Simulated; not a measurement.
Output of an unnamed-code run (abridged):

```
WARN basis.ecutwfc = 420 eV, the default
WARN dft: RAYON_NUM_THREADS=1 ignored (pool sized by the plan → 1); use --threads N
Pseudopotentials: kind: paw
Pseudopotential: In, paw, valence charge 13
Pseudopotential: As, paw, valence charge 15
Crystal: 2 atoms, lattice volume = 56.944 Å³
Basis set: ecut = 420 eV, 1139 PW (Γ), exchange–correlation on 60×60×60 points (8 copies of the dense FFT grid, shifted against one another)
Bands: 18, of which v1, the nominal top of the filled ones, is band 14 counted from 1 (13 counted from 0)
Symmetry: 1 space group operations
Space group: P1 (ITA 1), of the structure as read, at distance tolerance 3.8e-5 Å
k-points: 112 of 216 (time reversal used)
Initial density: superposition of atomic densities (chi_scale 0.1, normalization cell, long waves kept (reshape's long-wave potential 0.00 eV rms))
Initial wavefunctions: pseudopotential atomic-orbital guess
Eigensolver: davidson
Functional: x = pbe(κ = 0.804, μ = 0.2195149727645171), c = pbe(β = 0.06672455060314922)
SCF iter   1: F=—  HF=-10454.569061 eV  |F-HF|=—  |Δ(HF+E_count)|=         —  Δρ=2.88e-2  dr2=3.87e-1  ethr=3.10e-3  ⟨swp⟩=6.0  Hψ=9922  notcnv=0
all-band conjugate gradients solve this SCF's bands
preconditioner: auto → Kerker (q_TF=auto, 2.424 Å⁻¹)
SCF iter   2: F=—  HF=-10454.528799 eV  |F-HF|=—  |Δ(HF+E_count)|=   4.03e-2  Δρ=1.84e-2  dr2=1.80e-1  ethr=1.38e-3  ⟨swp⟩=2.0  Hψ=3355  notcnv=0
SCF iter   3: F=—  HF=-10454.498731 eV  |F-HF|=—  |Δ(HF+E_count)|=   3.01e-2  Δρ=3.22e-3  dr2=1.09e-2  ethr=6.43e-4  ⟨swp⟩=2.0  Hψ=2463  notcnv=0
SCF iter   4: F=—  HF=-10454.502761 eV  |F-HF|=—  |Δ(HF+E_count)|=   4.03e-3  Δρ=1.13e-3  dr2=1.48e-3  ethr=3.91e-5  ⟨swp⟩=2.0  Hψ=2465  notcnv=0
SCF iter   5: F=—  HF=-10454.504086 eV  |F-HF|=—  |Δ(HF+E_count)|=   1.33e-3  Δρ=5.01e-4  dr2=2.39e-4  ethr=5.29e-6  ⟨swp⟩=2.0  Hψ=3584  notcnv=0
SCF iter   6: F=—  HF=-10454.504194 eV  |F-HF|=—  |Δ(HF+E_count)|=   1.07e-4  Δρ=2.34e-4  dr2=2.97e-5  ethr=8.52e-7  ⟨swp⟩=2.0  Hψ=3585  notcnv=0
SCF iter   7: F=—  HF=-10454.504272 eV  |F-HF|=—  |Δ(HF+E_count)|=   7.85e-5  Δρ=6.04e-5  dr2=1.68e-6  ethr=1.06e-7  ⟨swp⟩=2.0  Hψ=3584  notcnv=0
SCF iter   8: F=—  HF=-10454.504279 eV  |F-HF|=—  |Δ(HF+E_count)|=   7.18e-6  Δρ=1.56e-5  dr2=1.24e-7  ethr=5.99e-9  ⟨swp⟩=2.1  Hψ=3463  notcnv=0
SCF iter   9: F=-10454.504280 eV  HF=-10454.504280 eV  |F-HF|=3.68e-8  |Δ(HF+E_count)|=   4.27e-7  Δρ=4.21e-6  dr2=1.65e-8  ethr=3.57e-10  ⟨swp⟩=6.3  Hψ=9297  notcnv=0
SCF 1 converged in 9 iterations: F = -10454.504280 eV  dr2 = 1.65e-8
SCF converged after 9 iterations
Free energy (F): -10454.504280 eV
Harris-Foulkes:  -10454.504280 eV  (|F-HF|=3.68e-8)
Internal energy: -10454.503821 eV  (E = F + TS)
E sigma→0 (E₀):  -10454.504050 eV
Entropy (-TS):   -0.000459 eV (-0.229 meV/atom)
Fermi energy:    7.345565 eV
--- Per-component energies (eV) ---
  E_band       = -325.613742
  E_kinetic    = 316.338545
  E_local      = -3517.693579  (includes V_loc(G=0)·N_el)
  E_nonlocal   = -66.188892
  E_hartree    = 1747.522884
  E_xc         = -213.082303
  E_vxc        = -162.815079  (∫ρ·V_xc dr)
  E_paw        = -6223.295211  (= ΣΔE_a)
  E_vpaw       = -390.299680  (= ΣTr[D̂ρ^β])
  E_aug_tail   = 0.000155  (compensation charges beyond the density's cutoff)
  E_ewald      = -2498.105421
  E_smearing   = -0.000459  (= −TS)
  E_closure    = -0.000000  (closes the sum)
  Σ components = -10454.504280   (vs F -10454.504280, Δ=0.00e0)
--- Forces (eV/Å), atoms counted from 1 ---
  atom   1  In    -0.15324839    -0.01644382    -0.32304528
  atom   2  As     0.15325212     0.01644300     0.32305299
  max |Σ_I F_I| component: 7.70e-6 eV/Å
--- Stress (GPa, compression-positive) ---
        2.199565       0.999526       0.034107
        0.999525       2.210384       0.473702
        0.034107       0.473702       2.162616
  P = ⅓ Tr σ = 2.1909 GPa (21.909 kbar)
  The stress holds the Pulay correction. Without it, at fixed plane waves, as pw.x and ABINIT print it: P = 2.1665 GPa
--- Band table (eV; the first three rows and the last of 112) ---
  k-point 0: bands = ["-27.6432", "-27.6410", "-27.6368", "-27.6328", "-27.6316", "-7.0506", "-7.0413", "-7.0321", "-6.9269", "-6.9269", "-4.3781", "6.9451", "7.1981", "7.2988", "7.3882", "11.1304", "11.1931", "11.2721"]
  k-point 1: bands = ["-27.6432", "-27.6410", "-27.6367", "-27.6328", "-27.6316", "-7.0751", "-7.0362", "-7.0236", "-6.9272", "-6.9268", "-4.1104", "4.7686", "6.9302", "7.0858", "8.4675", "11.5168", "11.5714", "11.7276"]
  k-point 2: bands = ["-27.6431", "-27.6410", "-27.6367", "-27.6327", "-27.6316", "-7.1284", "-7.0199", "-7.0104", "-6.9245", "-6.9229", "-3.4460", "2.6245", "6.4568", "6.6326", "8.3674", "11.8669", "12.1371", "13.3449"]
  k-point 111: bands = ["-27.6433", "-27.6407", "-27.6365", "-27.6328", "-27.6316", "-7.1571", "-7.0083", "-7.0034", "-6.9211", "-6.9196", "-2.9726", "1.5727", "6.2940", "6.4184", "8.2684", "11.8993", "12.0981", "14.1470"]
```

The structure:

```
CELL_PARAMETERS angstrom
      0.00000     3.05356     3.05356
      3.05356     0.00000     3.05356
      3.05356     3.05356     0.00000
ATOMIC_POSITIONS crystal
  In 0.75188 0.75550 0.74800
  As 0.99812 0.99450 0.00200
```

### Question
What input produced this log?

### Answer
Other spellings and defaults could give the same log, and not every line can be read from it. The input that was run (DFT, PBE, plane waves, PAW files):

Input for the unnamed code:
```yaml
# InAs
crystal:
  lattice:
    - [0.000000, 3.053560, 3.053560]
    - [3.053560, 0.000000, 3.053560]
    - [3.053560, 3.053560, 0.000000]
  atoms:
    - { symbol: In, position: [0.751879, 0.755503, 0.747999] }
    - { symbol: As, position: [-0.001879, -0.005503, 0.002001] }
kpoints:
  mp_grid: { grid: [6, 6, 6] }
hamiltonian:
  xc: pbe
  pseudopotentials: { paw: { folder: ./paw }, kind: paw }
scf:
  occupations: { method: gaussian, width: 0.1 }
output:
  forces: true
  eigenvalues: true
  stress: true
```

The starting cell comes from a database of computed structures (which also holds hypothetical and non-ambient phases and stackings), without a prior relaxation at this level. Its atoms were displaced at random from the sites of space group no. 216. The unnamed code's pressure includes its estimate of the finite-basis (Pulay) stress. A gap is left out here, as mesh or smearing make it unsure.

The unnamed code is a first-principles code.
